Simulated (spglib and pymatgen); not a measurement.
## NaTbSe2 structure problem

Space group R-3m, hexagonal axes (No. 166); a = 4.1351 Å, b = 4.1351 Å, c = 20.7787 Å, α = 90.00°, β = 90.00°, γ = 120.00°

| atom | site | symmetry | x | y | z |
|---|---|---|---|---|---|
| Na | 3a | -3m | 0.0000 | 0.0000 | 0.0000 |
| Tb | 3b | -3m | 0.0000 | 0.0000 | 0.5000 |
| Se | 6c | 3m | 0.0000 | 0.0000 | 0.2442 |

**Question.** Treat the ions as point charges Na +1, Tb +3, Se -2: what are the Madelung potentials and the lattice sum per formula unit?

**Answer.** Ewald energy -74.40 eV per NaTbSe2 (-7179 kJ/mol). Potentials: Na (3a) -11.92 V, Tb (3b) -22.24 V, Se (6c) 17.54 V (zero of potential: the cell average). This is the point-charge term alone, without repulsion, polarisation or covalency.

Structure: Materials Project mp-999127, relaxed with DFT. Worked out with spglib and pymatgen to 0.01 Å.
